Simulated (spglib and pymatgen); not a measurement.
Ce(InPt)2 in P2₁/m

```cif
data_Ce4In8Pt8
_chemical_formula_sum 'Ce4 In8 Pt8'
_space_group_name_H-M_alt 'P21/m'
_space_group_IT_number 11
_space_group_name_Hall '-P 2yb'
_cell_length_a 10.27945
_cell_length_b 4.49859
_cell_length_c 10.31227
_cell_angle_alpha 90.000
_cell_angle_beta 117.341
_cell_angle_gamma 90.000
loop_
_atom_site_label
_atom_site_type_symbol
_atom_site_symmetry_multiplicity
_atom_site_Wyckoff_symbol
_atom_site_fract_x
_atom_site_fract_y
_atom_site_fract_z
_atom_site_occupancy
Ce1 Ce 2 e 0.59790 0.25000 0.29070 1
Ce2 Ce 2 e 0.95390 0.25000 0.20770 1
In1 In 2 e 0.11750 0.25000 0.57440 1
In2 In 2 e 0.40610 0.75000 0.03860 1
In3 In 2 e 0.35310 0.25000 0.44460 1
In4 In 2 e 0.22790 0.25000 0.10110 1
Pt1 Pt 2 e 0.37760 0.75000 0.29630 1
Pt2 Pt 2 e 0.15900 0.75000 0.42200 1
Pt3 Pt 2 e 0.29330 0.25000 0.86700 1
Pt4 Pt 2 e 0.07200 0.75000 0.10230 1
```

Question: How many optical modes are there at Γ, of which symmetry, and which show in IR and Raman spectra?

Answer: Point group 2/m, 20 atoms in the primitive cell, 60 modes. Γ = 20Ag + 10Bg + 10Au + 20Bu. Acoustic: Au + 2Bu. IR active: 9Au + 18Bu. Raman active: 20Ag + 10Bg. Silent: none. (Labels as in phonopy's character tables, standard setting.)

The structure is the DFT-relaxed one (GGA, GGA+U or r2SCAN) of Materials Project entry mp-602328. Worked out with spglib and pymatgen to 0.01 Å.
